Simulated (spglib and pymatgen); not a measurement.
Film: Dy(CoGe)6, P6/mmm (No. 191), a = b = 5.0884 Å, c = 7.8770 Å, α = β = 90.00°, γ = 120.00°.

Substrate: Cu, Fm-3m (No. 225), a = b = c = 3.5774 Å, α = β = γ = 90.00°; face (111).

### Question
Find a small coincidence cell for low-index faces of Dy(CoGe)6 on Cu (111), and its misfit.

### Answer
One answer among several that fit: lattice matching after Zur and McGill, cells up to 250 Å², about 3 % in length and 1 % in angle, strain as put on the film; geometry alone, chemistry at the interface ignored.

| film face | film meshes | substrate meshes | area (Å²) | side 1 (Å) | side 2 (Å) | angle (°) | strain 1 (%) | strain 2 (%) |
|---|---|---|---|---|---|---|---|---|
| (001) | 1 | 4 | 22.2 | 5.06 | 5.06 | 60.0 | -0.6 | -0.6 |
| (100) | 4 | 28 | 155.2 | 5.06 | 30.67 | 90.0 | -0.6 | -2.7 |
| (110) | none | – | – | – | – | – | – | – |
| (101) | 1 | 8 | 44.3 | 5.06 | 9.12 | 73.9 | -0.6 | -2.7 |

Cu: Coordinates from mp-30 of the Materials Project (computed, not measured).

Structure: Materials Project mp-1104374, relaxed with DFT. By spglib and pymatgen, symprec 0.01 Å.
